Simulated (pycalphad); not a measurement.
All values are pycalphad results on the COST 507 light-alloy database (1999) (1 atm), not direct measurements. The database dates from 1999; later assessments differ in places, in temperatures and in the compounds included.

Q: How does the equilibrium phase assembly of Al-1.15Zn-0.96Sn (at.%) change on cooling from 1100 K to 350 K?

A: 
```json
[
 {"T (K)": "923.1", "phases above": "liquid", "phases below": "fcc + liquid"},
 {"T (K)": "494.5", "phases above": "fcc + liquid", "phases below": "bct (Sn) + fcc + liquid"},
 {"T (K)": "494.3", "phases above": "bct (Sn) + fcc + liquid", "phases below": "bct (Sn) + fcc"}
]
```
Changes were sought between steps of 25 K, so a narrower field can be missed.
